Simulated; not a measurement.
A thermal frame of Mo, cell Mo48, first heated far above this temperature, then brought to it [in the run: it was liquid; mean temperature 3008 K (target 3130 K); density 8.50 g/cm³, volume +4 % from the start cell's; mean pressure -3.3 GPa against a target of 0], from MD with PBE at 3130 K. These are PBE (plane waves, PAW) values and carry that method's errors.

```
Quantity                                          Result
-----------------  -------------------------------------
plane-wave cutoff                                 420 eV
k-points                      one point, (1/4, 1/4, 1/4)
Fermi-Dirac width                               0.270 eV
spin               not polarised; no spin-orbit coupling
```

A check of the k-sampling: on the last frame of the same run a denser mesh moved the PBE forces by 0.066 eV/Å rms, the static pressure by 0.01 GPa and the free energy by 1 meV/atom.

```xyz
48
Lattice="9.6535 0.0000 0.0000 0.0000 9.6535 0.0000 0.0000 0.0000 9.6535" Properties=species:S:1:pos:R:3:forces:R:3 pbc="T T T"
Mo    6.2554    6.9560    6.7059  -0.781  -0.818  -0.257
Mo   -3.1120    4.7400   -1.2968  -0.405  -0.231  -0.335
Mo    1.1061   -2.6754    0.4355   1.405   0.447  -0.050
Mo    3.9360    4.7811   -3.6485   0.249   0.411  -0.244
Mo    4.9668    8.8834    1.6076  -0.458   0.676   2.142
Mo   -0.5488    5.0575    0.1140  -0.770  -0.226  -1.003
Mo    5.5658    2.7907    6.2509   0.479   0.170  -0.325
Mo    0.9595   11.3097    3.4006   0.339  -0.398  -1.258
Mo    1.5882    6.7508    5.4198   0.076   0.136   2.022
Mo    2.1938    8.9128    2.3199   0.278  -0.647   0.666
Mo    4.5196    4.0489    1.2056   1.368   1.636   0.039
Mo    1.2862    5.3122   -1.8471   0.724  -0.445  -0.285
Mo    6.5543    9.7603   -2.8428  -0.118  -0.331  -0.171
Mo    5.7762    5.1276    4.0651   0.128  -0.367   0.198
Mo    1.5144   -1.2713    7.9548   0.391  -0.252  -0.615
Mo   -1.0474    0.1775    3.5440  -0.497  -0.518  -2.101
Mo    1.6775    1.9536   -2.6054  -0.357   0.548  -1.184
Mo    1.1372   -0.0948    5.2634   0.578  -0.584   1.487
Mo   -0.0967    4.0648    2.9625  -1.027  -0.745  -1.163
Mo    4.2451    5.9958    8.6055  -1.950  -0.568  -0.974
Mo    0.4999    0.3749    0.7507   0.020  -1.328   0.253
Mo    3.9715    6.2796    2.7806   0.169   0.317  -0.154
Mo    8.6175    6.2006    3.7973  -0.560  -1.611   1.515
Mo    1.3952    6.1206    3.2053   1.373   0.567  -2.783
Mo   -0.5885    0.3039   -1.7671   2.388  -0.671  -1.761
Mo   -1.4005   11.9607    1.7198  -0.072  -1.785  -0.851
Mo   -1.7147    2.2382    8.5386  -2.284   1.875  -0.754
Mo    5.1024   -1.0891   -0.7770  -0.618   0.251  -1.651
Mo   -0.5545    4.4057    6.4693  -0.892   0.223   0.581
Mo    2.0413    4.1151    0.8709   0.785   1.850   0.503
Mo    3.0978    1.6215    1.3042  -0.313  -1.865  -0.839
Mo    4.1040    3.1414    8.4067  -1.650   0.346  -1.235
Mo    5.9596    6.5932    0.5702   1.538   0.172   1.000
Mo   -1.1023    7.3669    1.6058   0.078   0.303  -0.114
Mo   -1.1372    8.0641    5.6105   1.952   0.755   2.765
Mo    8.2071    7.4530   -1.3358   0.392  -1.851  -0.306
Mo   -4.1310    1.6879    0.1753   0.823  -0.116  -0.154
Mo    6.3202   12.1496    3.4425  -0.679  -0.485   0.673
Mo    3.3628   10.7665   14.3566   0.837   0.010  -0.939
Mo    3.8448    8.4110    5.5076   0.399  -1.760  -0.486
Mo    0.5821    2.6756   -0.4071   0.812   0.198  -0.260
Mo    6.9426    7.9006    3.9565  -4.018   0.529  -1.417
Mo    1.3160    3.7935    4.8701   1.163   0.354   2.989
Mo    7.5578    9.2336    9.8496  -1.311   1.782   1.492
Mo    3.9277    0.6250   -2.5922  -0.258   0.553   2.313
Mo    8.3135    1.6831    5.4514   0.213   0.981   0.414
Mo    3.4284   12.7404    3.1996   0.424   1.905   1.714
Mo    7.0942   14.0642    1.5248  -0.363   0.605   0.903
```

```
Item                                                                                        Value
---------------------------------------------------------------------------  --------------------
free energy on this k-sampling (the code's own zero, frozen cores included)          -237851.5 eV
static pressure (no kinetic part)                                                       -6.14 GPa
rms force component                                                                    1.109 eV/Å
largest force                                                                4.29 eV/Å on atom 42
```
